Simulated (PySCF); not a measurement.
Gas-phase reaction: AlO + 5 H → AlH₃ + H₂O

Computed with PySCF and rigid-rotor harmonic-oscillator thermochemistry at 1 bar. † marks an energy on the PBE0/def2-TZVP geometry and frequencies. Open shells (unrestricted): AlO (multiplicity 2), H (multiplicity 2); the rest are closed-shell singlets. B3LYP is the form with VWN-RPA correlation. AlH₃: computed as isolated molecules; such fragments, hydroxides, amides, oligomers or adducts are transient or little studied in the gas.

BLYP/def2-TZVP† gives ΔH°(298 K) = -1210 kJ.

### Question
What do PBE/def2-TZVP†, B3LYP/def2-TZVP†, M06-2X/def2-TZVP† give?

### Answer
PBE/def2-TZVP†: -1188 kJ; B3LYP/def2-TZVP†: -1259 kJ; M06-2X/def2-TZVP†: -1246 kJ. For scale, ΔH°(298 K) is -1210 kJ at this level, -1269 kJ at ωB97M-V/def2-TZVP†, and runs from -1495 to -1184 kJ over the 14 levels computed.
